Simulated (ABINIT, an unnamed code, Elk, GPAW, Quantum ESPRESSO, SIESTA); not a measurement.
# Ca₂Si (Fm-3m, 3 atoms in the cell) computed with different codes at matched settings

Self-consistent single point.

```
Ca2Si
1.0
    0.00000     3.58523     3.58523
    3.58523     0.00000     3.58523
    3.58523     3.58523     0.00000
Ca Si
2 1
Cartesian
  5.37785   5.37785   5.37785
  1.79262   1.79262   1.79262
  0.00000   0.00000   0.00000
```

Shared settings, as the unnamed code writes them: kpoints.mp_grid.grid = 5 5 5; scf.occupations.method = fixed. Potentials and cutoffs stand in the table.

```json
[
 {"code": "GPAW", "model": "PBEsol, GPAW PAW datasets PBEsol (made by gpaw-setup)", "pressure (GPa)": "-1.06", "gap on the mesh (eV)": "0.733", "cutoff": "600 eV"},
 {"code": "unnamed code", "model": "PBEsol, PAW files made with PBE", "pressure (GPa)": "-1.22", "gap on the mesh (eV)": "0.727", "cutoff": "420 eV"},
 {"code": "Quantum ESPRESSO", "model": "PBEsol, GBRV 1.5 ultrasoft (PBESOL) pseudopotentials", "pressure (GPa)": "-1.23", "gap on the mesh (eV)": "0.728", "cutoff": "40 Ry"},
 {"code": "Elk", "model": "PBEsol, all-electron FP-LAPW, Elk's shipped species files, APW+lo basis with extra local orbitals", "pressure (GPa)": "–", "gap on the mesh (eV)": "0.725", "cutoff": "rgkmax 8"},
 {"code": "SIESTA", "model": "GGA PBEsol, numerical atomic orbitals TZP, PseudoDojo PBEsol standard norm-conserving potentials (rewritten from UPF to PSML)", "pressure (GPa)": "4.09", "gap on the mesh (eV)": "0.779", "cutoff": "grid 350 Ry"},
 {"code": "ABINIT", "model": "PBEsol, PAW (JTH v2.0 PBE PAW, files made for PBE)", "pressure (GPa)": "-1.26", "gap on the mesh (eV)": "0.730", "cutoff": "20 Ha"}
]
```

A dash marks a value that a program does not give, or that is left out as unsure.

Gaps are read on the mesh. Another mesh or the band path gives a smaller gap, so these values are not converged in the mesh.

The spread over the programs that give each value: pressure within 5.35 GPa; gap on the mesh within 0.054 eV.

SIESTA uses small atom-centred bases, whose incompleteness enters pressures, forces and empty levels differently from a plane-wave cutoff. Elk treats all electrons, but the usual bases taken here (sphere radii, linearisation, local orbitals, empty states) were not tested for convergence, so the values are no reference for the others. The unnamed code's pressure is given at a fixed set of plane waves, as the other plane-wave codes print theirs. In the pressure, SIESTA (by 5.32) lies more than 1 GPa from the median of the plane-wave programs.

On the base mesh (8 8 8) the same programs gave: the unnamed code pressure -1.22 GPa, gap on the mesh 0.517 eV; Quantum ESPRESSO pressure -1.23 GPa, gap on the mesh 0.518 eV; ABINIT pressure -1.26 GPa, gap on the mesh 0.519 eV; GPAW pressure -1.06 GPa, gap on the mesh 0.522 eV; Elk gap on the mesh 0.515 eV; SIESTA pressure 4.11 GPa, gap on the mesh 0.514 eV.

The values differ from the base mesh's, so the mesh still matters here: the table compares the programs at equal settings.

The starting cell comes from a database of computed structures (which also holds hypothetical and non-ambient phases and stackings), without a prior relaxation at this level.

Left out of this page: CP2K (on another mesh).

Keys are those of the unnamed code.
